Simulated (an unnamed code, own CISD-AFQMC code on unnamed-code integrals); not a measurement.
CHNS, SMILES `N=C=S` (charge 0, multiplicity 1).

Cartesian coordinates (Å):
```xyz
4

N     -0.7750    -0.3091    -0.0105
C      0.4005    -0.0691    -0.0022
S      1.9599     0.0938     0.0037
H     -1.5855     0.2844     0.0090
```
Charge 0, spin multiplicity 1.

Frozen-core energies in cc-pVDZ from the unnamed code at a geometry from B3LYP-D3(BJ)/def2-TZVP; the HF reference has <S^2> = 0.00 and the T1 diagnostic is 0.020.

| level | energy (Ha) |
|---|---|
| HF | -490.42000 |
| MP2 | -490.83864 |
| CCSD | -490.85113 |
| CCSD(T) | -490.87148 |

Estimate the energies of CCSDT, CCSDT(Q), phaseless AFQMC, CISD trial (own CISD-AFQMC code on the unnamed code integrals; ±0.40 mHa) and CCSDTQ, and give each level's difference from CCSDTQ.


```
level                                                                             energy (Ha)  difference from CCSDTQ (mHa)
--------------------------------------------------------------------------------  -----------  ----------------------------
MP2                                                                                -490.83864                         35.18
CCSD                                                                               -490.85113                         22.68
CCSD(T)                                                                            -490.87148                          2.33
CCSDT                                                                              -490.87213                          1.68
CCSDT(Q)                                                                           -490.87403                         -0.21
phaseless AFQMC, CISD trial (own CISD-AFQMC code on the unnamed code integrals; ±0.40 mHa)   -490.87336                          0.46
CCSDTQ                                                                             -490.87381                          0.00
```
